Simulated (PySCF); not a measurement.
Gas-phase reaction: GaH2Cl + 2 GaCl2 → 3 GaCl + 2 HCl

Method: PySCF energies plus ideal-gas RRHO corrections (1 bar). † marks an energy on the PBE0/def2-TZVP geometry and frequencies. MP2 freezes the core. Open shells (unrestricted): GaCl2 (multiplicity 2); the rest are closed-shell singlets. Ga: all electrons, no relativistic terms. GaH2Cl, GaCl2: computed as isolated molecules; such fragments, hydroxides, amides, oligomers or adducts are transient or little studied in the gas. MP2 isn't extrapolated to the basis-set limit; its ΔH°(298 K) is 63.6 kJ in def2-SVP and 42.2 kJ in def2-TZVPP. The harmonic model lacks anharmonicity and excited electronic states, which grow with temperature; levels with a mode under 35 cm⁻¹ are left out. Soft modes under 120 cm⁻¹ make the harmonic entropy rough for GaCl2.

ΔH° and ΔS° at 298 K: BLYP/def2-TZVP† -74 kJ, 225 J/K; HF/def2-TZVP† 65 kJ, 225 J/K; MP2/def2-SVP† 64 kJ, 225 J/K.

Problem. With the heat capacities included, give log10 K (1 bar) at 600, 1200, 1600, 2000, 2500 K from BLYP/def2-TZVP†, HF/def2-TZVP†, MP2/def2-SVP†.

Solution. 
| T (K) | BLYP/def2-TZVP† | HF/def2-TZVP† | MP2/def2-SVP† |
|---|---|---|---|
| 600 | 18.2 | 6.1 | 6.2 |
| 1200 | 14.8 | 8.7 | 8.8 |
| 1600 | 13.9 | 9.3 | 9.4 |
| 2000 | 13.3 | 9.6 | 9.7 |
| 2500 | 12.7 | 9.8 | 9.9 |
